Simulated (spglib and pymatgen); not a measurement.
## TaTe₄I: a form to analyse

```
CELL_PARAMETERS angstrom
      6.77226     0.00000     0.00000
     -1.55261     7.92867     0.00000
     -1.85517    -4.03067     7.73703
ATOMIC_POSITIONS crystal
  Ta 0.75040 0.99916 0.00068
  Ta 0.24960 0.00084 0.99932
  Te 0.12187 0.32482 0.17531
  Te 0.87813 0.67518 0.82469
  Te 0.02361 0.87119 0.19080
  Te 0.97639 0.12881 0.80920
  Te 0.38652 0.85745 0.70156
  Te 0.61348 0.14255 0.29844
  Te 0.54061 0.24943 0.93176
  Te 0.45939 0.75057 0.06824
  I  0.24642 0.39811 0.56765
  I  0.75358 0.60189 0.43235
```

Task: Give the reciprocal lattice vectors (with 2π) and the volume of the Brillouin zone.

Result: rows in 1/Å:
```
0.9278  0.1817  0.3171
0.0000  0.7925  0.4128
0.0000  0.0000  0.8121
```

Zone volume 0.5971 Å⁻³.

Task: Reduce the Γ-centred 4×4×4 Monkhorst–Pack mesh by symmetry and time reversal: how many points are left?

Result: 36 of 64.

The structure is the DFT-relaxed one (GGA, GGA+U or r2SCAN) of Materials Project entry mp-28691. Worked out with spglib and pymatgen to 0.01 Å.
